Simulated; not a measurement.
A geometry optimisation was started from the structure below. 1,3-disilacyclobutane, multiplicity 3.

```xyz
12

C      0.2515     0.3631     1.2473
Si     1.3594    -0.2399    -0.1931
C     -0.2539    -0.4050    -1.2196
Si    -1.3354     0.2803     0.1923
H      0.5100     1.3425     1.6334
H      0.2385    -0.2954     2.0856
H      2.3033     0.7429    -0.7263
H      2.0456    -1.5115     0.0480
H     -0.2464     0.1978    -2.1420
H     -0.5160    -1.4170    -1.5608
H     -1.9716     1.5727    -0.0612
H     -2.3850    -0.6304     0.6965
```
Charge 0, spin multiplicity 3.

### Question
Does this structure survive relaxation with PBE0/def2-TZVP, unrestricted as run, and what comes out?

### Answer
After 32 energy evaluations the energy has fallen by 321.1 kJ/mol and it rearranges, SMILES [CH2][SiH2]C[SiH2]. Against the intended bonding: No longer counted as bonds: Si2–C3 (1.92 → 3.74 Å). The end point (C1): minimum.

Final geometry:
Bond lengths (Å): C1–Si2 1.872, C1–Si4 1.886, C1–H5 1.095, C1–H6 1.095, Si2–H7 1.491, Si2–H8 1.491, C3–Si4 1.842, C3–H9 1.085, C3–H10 1.086, Si4–H11 1.488, Si4–H12 1.492; angles (°): Si2–C1–Si4 113.6, Si2–C1–H5 109.5, Si2–C1–H6 109.3, Si4–C1–H5 107.9, Si4–C1–H6 109.0, H5–C1–H6 107.3, C1–Si2–H7 111.3, C1–Si2–H8 111.5, H7–Si2–H8 109.3, Si4–C3–H9 122.9, Si4–C3–H10 122.6, H9–C3–H10 114.5, C1–Si4–C3 112.4, C1–Si4–H11 108.3, C1–Si4–H12 108.8, C3–Si4–H11 109.6, C3–Si4–H12 109.0, H11–Si4–H12 108.7.

At this level the state lies 278.7 kJ/mol above the end found at multiplicity 1. At the end point <S²> = 2.01. Bonds are judged by distance (1.2 times the sum of covalent radii, 1.32 for bridging hydrogen, 1.5 where pieces are held stiffly; atoms across a flat four-ring of two O, N, S or halogen bridges, and doubly bridged s-block atoms, are not joined).
